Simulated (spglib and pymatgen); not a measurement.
# BaCdAsF: a form to analyse

An unreduced description of a crystal follows.

```cif
data_As2Ba2Cd2F2
_chemical_formula_sum 'As2 Ba2 Cd2 F2'
_space_group_name_H-M_alt 'P 1'
_space_group_IT_number 1
_cell_length_a 10.64359
_cell_length_b 9.65335
_cell_length_c 11.54923
_cell_angle_alpha 146.704
_cell_angle_beta 126.482
_cell_angle_gamma 24.911
loop_
_space_group_symop_operation_xyz
  'x, y, z'
loop_
_atom_site_label
_atom_site_type_symbol
_atom_site_fract_x
_atom_site_fract_y
_atom_site_fract_z
_atom_site_occupancy
As1 As 0.34426 0.00786 0.33552 1
As2 As 0.34426 0.86398 0.83552 1
Ba1 Ba 0.34426 0.34084 0.83552 1
Ba2 Ba 0.34426 0.53100 0.33552 1
Cd1 Cd 0.84426 0.68592 0.33552 1
Cd2 Cd 0.84426 0.18592 0.83552 1
F1 F 0.84426 0.18592 0.33552 1
F2 F 0.84426 0.68592 0.83552 1
```

Q: What is the symmetry of this crystal? Give space group, standard cell and sites.

A: Tetragonal, point group 4/mmm, Pearson symbol tP8; the primitive cell holds 8 atoms. Sites, in one of the equivalent choices of origin:

Space group P4/nmm, origin choice 1 (No. 129); a = b = 4.4832 Å, c = 9.6533 Å, α = β = γ = 90.00°

```tsv
atom	site	symmetry	x	y	z
Ba	2c	4mm	0.5000	0.0000	0.1549
Cd	2b	-4m2	0.5000	0.5000	0.5000
As	2c	4mm	0.0000	0.5000	0.3219
F	2a	-4m2	0.0000	0.0000	0.0000
```

The structure is the DFT-relaxed one (GGA, GGA+U or r2SCAN) of Materials Project entry mp-1095151. (spglib and pymatgen; tolerance 0.01 Å.)
